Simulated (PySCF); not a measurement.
Gas-phase reaction: TiCl₃NH₂ + NH + HCl ⇌ TiCl₄ + 2 NH₂

Method: PySCF energies plus ideal-gas RRHO corrections (1 bar). † marks an energy on the PBE0/def2-TZVP geometry and frequencies; other levels use their own. 6-31G* has spherical d functions here. Open shells (unrestricted): NH (multiplicity 3), NH₂ (multiplicity 2); the rest are closed-shell singlets. B3LYP is the form with VWN-RPA correlation. TiCl₃NH₂: computed as isolated molecules; such fragments, hydroxides, amides, oligomers or adducts are transient or little studied in the gas.

B3LYP/6-31G* gives ΔH°(298 K) = 4 kJ.

Task: What do ωB97M-V/def2-TZVP†, r2SCAN/def2-TZVP†, HF/def2-TZVP† give?

Result: ωB97M-V/def2-TZVP†: 6 kJ; r2SCAN/def2-TZVP†: -22 kJ; HF/def2-TZVP†: 15 kJ. For scale, ΔH°(298 K) is 4 kJ at this level, 6 kJ at ωB97M-V/def2-TZVP†, and runs from -22 to 16 kJ over the 17 levels computed († marks an energy on the PBE0/def2-TZVP geometry).
